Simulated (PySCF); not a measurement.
Computed shifts of a molecule C2H4BF3, PBE/pcSseg-1 run with PySCF, GIAO, gas phase, atoms alike by connectivity averaged where their shifts nearly agree, in ppm (number of nuclei): ¹³C: 141.6 (1), 18.0 (1). ¹⁹F: -106.9 (3). ¹H: 7.23 (1), 1.71 (3). References: ¹¹B against BF3 (σ = 83.9 ppm); ¹³C against TMS (σ = 182.0 ppm); ¹⁹F against CFCl3 (σ = 133.6 ppm); ¹H against TMS (σ = 31.49 ppm), references at their B3LYP-D3(BJ)/def2-TZVP geometries, non-relativistic. The structure is a stationary point at r2SCAN-D4/def2-SVP. The values are those of a single conformer.

Task: Which structure fits?
A. CB(F)C(F)F
B. C[C@H](F)B(F)F
C. FCB(F)CF
D. CBC(F)(F)F

Result: D, CBC(F)(F)F
